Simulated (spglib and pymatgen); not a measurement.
Li2Fe3SbO8 in P6₃mc

Space group P6₃mc (No. 186); a = b = 6.0064 Å, c = 9.7789 Å, α = β = 90.00°, γ = 120.00°

```tsv
atom	site	symmetry	x	y	z
Li	2b	3m.	0.6667	0.3333	0.4028
Li	2a	3m.	0.0000	0.0000	0.4886
Fe	6c	.m.	0.1702	0.3405	0.2132
Sb	2b	3m.	0.3333	0.6667	0.4862
O	6c	.m.	0.3355	0.1677	0.0953
O	6c	.m.	0.0366	0.5183	0.3471
O	2b	3m.	0.3333	0.6667	0.1070
O	2a	3m.	0.0000	0.0000	0.3024
```

All Sb atoms are moved by 0.15 Å along [010], the rest is kept.

Problem. Which space group has the crystal after this change?

Solution. Monoclinic, point group m (order 2, from 12), Pearson symbol mS56. (No energy is implied.) Sites in one of the equivalent settings:

Space group Cc (No. 9); a = 6.0064 Å, b = 10.4033 Å, c = 9.7789 Å, α = 90.00°, β = 90.00°, γ = 90.00°

| atom | site | symmetry | x | y | z |
|---|---|---|---|---|---|
| Li | 4a | 1 | 0.0000 | 0.6667 | 0.4028 |
| Li | 4a | 1 | 0.0000 | 0.0000 | 0.4886 |
| Fe | 4a | 1 | 0.2446 | 0.4149 | 0.2132 |
| Fe | 4a | 1 | 0.0000 | 0.1702 | 0.2132 |
| Fe | 4a | 1 | 0.2554 | 0.0851 | 0.7132 |
| Sb | 4a | 1 | 0.0250 | 0.3333 | 0.4862 |
| O | 4a | 1 | 0.2484 | 0.5839 | 0.0953 |
| O | 4a | 1 | 0.0000 | 0.1677 | 0.5953 |
| O | 4a | 1 | 0.2516 | 0.0839 | 0.0953 |
| O | 4a | 1 | 0.2226 | 0.2591 | 0.3471 |
| O | 4a | 1 | 0.0000 | 0.4817 | 0.3471 |
| O | 4a | 1 | 0.2774 | 0.2409 | 0.8471 |
| O | 4a | 1 | 0.0000 | 0.3333 | 0.1070 |
| O | 4a | 1 | 0.0000 | 0.0000 | 0.3024 |

The structure is the DFT-relaxed one (GGA, GGA+U or r2SCAN) of Materials Project entry mp-771712. Worked out with spglib and pymatgen to 0.01 Å.
